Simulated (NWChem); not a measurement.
CBCl2NO; SMILES O=C=NB(Cl)Cl

```xyz
6

B      0.0020     0.4358     0.0000
Cl    -1.5241     1.2961     0.0000
Cl     1.5018     1.3405     0.0000
N      0.0226    -0.9643     0.0000
C      0.0167    -2.1622     0.0000
O      0.0145    -3.3252     0.0000
```
Atoms are numbered in this order, from 1.

Program: NWChem. The geometry was optimised at PBE0/def2-SVP. Static field.

```csv
level,isotropic polarisability (bohr³),anisotropy (bohr³)
PBE/aug-cc-pVDZ,67.5,46.8
B3LYP/aug-cc-pVDZ,(withheld),(withheld)
BHandHLYP/aug-cc-pVDZ,61.9,40.2
```

Problem. Some entries are withheld; supply them.

Solution. 
- B3LYP/aug-cc-pVDZ, isotropic polarisability (bohr³): 65.0
- B3LYP/aug-cc-pVDZ, anisotropy (bohr³): 43.8
